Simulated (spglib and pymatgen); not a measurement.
```yaml
crystal:
  lattice:
    - [-2.16778, 4.38457, 8.13748]
    - [2.16778, -4.38457, 8.13748]
    - [2.16778, 4.38457, -8.13748]
  atoms:
    - { symbol: Tm, position: [0.73648, 0.00000, 0.73648] }
    - { symbol: Tm, position: [0.26352, 0.00000, 0.26352] }
    - { symbol: Tm, position: [0.29692, 0.79692, 0.50000] }
    - { symbol: Tm, position: [0.70308, 0.20308, 0.50000] }
    - { symbol: Ge, position: [0.92619, 0.42619, 0.50000] }
    - { symbol: Ge, position: [0.07381, 0.57381, 0.50000] }
    - { symbol: Ge, position: [0.42572, 0.42572, 0.00000] }
    - { symbol: Ge, position: [0.57428, 0.57428, 0.00000] }
    - { symbol: Ge, position: [0.35016, 0.19945, 0.15071] }
    - { symbol: Ge, position: [0.64984, 0.80055, 0.84929] }
    - { symbol: Ge, position: [0.04874, 0.19945, 0.84929] }
    - { symbol: Ge, position: [0.95126, 0.80055, 0.15071] }
    - { symbol: Pt, position: [0.60221, 0.35266, 0.24955] }
    - { symbol: Pt, position: [0.39779, 0.64734, 0.75045] }
    - { symbol: Pt, position: [0.10311, 0.35266, 0.75045] }
    - { symbol: Pt, position: [0.89689, 0.64734, 0.24955] }
```

Task: Give it as an XYZ file.

Result: 
```xyz
16
Lattice="-2.1678 4.3846 8.1375 2.1678 -4.3846 8.1375 2.1678 4.3846 -8.1375" Properties=species:S:1:pos:R:3 pbc="T T T"
Tm     0.0000     6.4583     0.0000
Tm     0.0000     2.3108     0.0000
Tm     2.1678     0.0000     4.8324
Tm     0.0000     4.3846     3.3051
Ge     0.0000     4.3846     6.9362
Ge     2.1678     0.0000     1.2013
Ge     0.0000     0.0000     6.9286
Ge     0.0000     0.0000     9.3464
Ge     0.0000     1.3216     3.2460
Ge     2.1678     3.0630     4.8914
Ge     2.1678     3.0630    -4.8914
Ge     0.0000     1.3216    13.0289
Pt     0.0000     2.1883     5.7395
Pt     2.1678     2.1962     2.3980
Pt     2.1678     2.1962    -2.3980
Pt     0.0000     2.1883    10.5354
```

Coordinates from mp-1188577 of the Materials Project (computed, not measured). (spglib and pymatgen; tolerance 0.01 Å.)
